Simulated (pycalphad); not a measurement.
CALPHAD calculation (pycalphad, COST 507 light-alloy database (1999)), 1 atm. The data set is of 1999 and partly superseded. Phase fractions are per mole of atoms.

**Question.** Give the equilibrium state of Al-61.9Zn (at.%) at 675 K.

**Answer.** FCC_A1, fraction 0.952, with 60.8 Zn at.%; LIQUID, fraction 0.048, with 84.5 Zn at.%.

**Question.** Give the equilibrium state of Al-61.9Zn (at.%) at 425 K.

**Answer.** HCP_ZN, fraction 0.607, with 99.69 Zn at.%; FCC_A1, fraction 0.393, with 3.5 Zn at.%.

FCC_A1 is fcc; HCP_ZN is hcp (Zn).
